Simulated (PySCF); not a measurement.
Gas-phase reaction: 4 GaF + 2 HF → 2 GaH + Ga2F6

Method: PySCF energies plus ideal-gas RRHO corrections (1 bar). † marks an energy on the PBE0/def2-TZVP geometry and frequencies; other levels use their own. All species are closed-shell singlets. Ga: all electrons, no relativistic terms. GaH, Ga2F6: computed as isolated molecules; such fragments, hydroxides, amides, oligomers or adducts are transient or little studied in the gas.

PBE/def2-SVP gives ΔH°(298 K) = -99 kJ.

**Question.** What do M06-2X/def2-TZVP†, PBE0/def2-SVP†, BLYP/def2-TZVP† give?

**Answer.** M06-2X/def2-TZVP†: -124 kJ; PBE0/def2-SVP†: -130 kJ; BLYP/def2-TZVP†: 64 kJ. For scale, ΔH°(298 K) is -99 kJ at this level, -55 kJ at ωB97M-V/def2-TZVP†, and runs from -195 to 64 kJ over the 18 levels computed († marks an energy on the PBE0/def2-TZVP geometry).
